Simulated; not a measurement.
composition Si15B, cell Si60B4, brought to this temperature after a much hotter stage, at a temperature that wasn't checked against the liquidus, so perhaps supercooled [in the run: it was liquid; mean temperature 1690 K (target 1800 K)]; MD at a mean temperature of 1690 K and a mean pressure of -0.4 GPa, 3.0 ps sampled (in preparation the cell's shape was held), k-points: one point, (1/4, 1/4, 1/4), no spin polarisation or spin-orbit coupling.

Prepared by CHGNet MD, then a few hundred DFT steps. The solute's share, one atom in sixteen, is far above doping levels in devices. The cell wasn't fully relaxed to the target pressure: the run's mean is -0.4 GPa. On the run's last frame a denser k-mesh moved the forces by 0.105 eV/Å rms, the static pressure by 0.17 GPa and the free energy by 13 meV/atom, which is about how far such values are converged. Warnings of the run: stress scf threshold loose, symmetry auto disabled.

Question: What is the computed coordination of B (bonds up to B-Si 2.82 Å); B-Si-Si angle (PBE)?

Answer: 
| Item | Value |
|---|---|
| coordination of B (bonds up to B-Si 2.82 Å) | 5.0 (5-fold 47 %, 4-fold 27 %, 6-fold 21 %) |
| B-Si-Si angle | mean 94°, spread 35°, most frequent near 46° |
